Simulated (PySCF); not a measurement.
BHN, SMILES [B]=N (connectivity only; charge and spin as stated), charge +1, multiplicity 1.

Geometry optimised at ωB97X-D3(BJ)/def2-TZVPD. The spin state was assumed, not searched. The isomer is the one that the SMILES or the coordinates give; other isomers of the formula were not compared.

Method: HF/def2-TZVPD run with PySCF.

Gas-phase values at a fixed geometry.

```yaml
total_energy: -79.24857 hartree
point_group: C∞v
highest_occupied_level: -20.41 eV
lowest_empty_level: -10.50 eV
orbital_gap: 9.91 eV
dipole_moment_about_the_centre_of_nuclear_charge: 3.89 D
mean_static_polarisability: 17.8 bohr³ (2.63 Å³)
polarisability_principal_values: 17.3, 17.3, 18.7 bohr³
```
